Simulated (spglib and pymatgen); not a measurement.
```
CrAgSe2
1.0
    1.86754     1.07822     7.01745
   -1.86754     1.07822     7.01745
    0.00000    -2.15645     7.01745
Cr Ag Se
1 1 2
Cartesian
  0.00000   0.00000   0.00253
  0.00000   0.00000  17.87718
  0.00000   0.00000  15.34942
  0.00000   0.00000   5.59572
```

Question: Give the reciprocal lattice vectors (with 2π) and the volume of the Brillouin zone.

Answer: rows in 1/Å:
```
 1.6822   0.9712   0.2985
-1.6822   0.9712   0.2985
 0.0000  -1.9424   0.2985
```

Zone volume 2.926 Å⁻³.

Question: Reduce the Γ-centred 10×10×10 Monkhorst–Pack mesh by symmetry and time reversal: how many points are left?

Answer: 116 of 1000.

Structure: Materials Project mp-3532, relaxed with DFT. (spglib and pymatgen; tolerance 0.01 Å.)
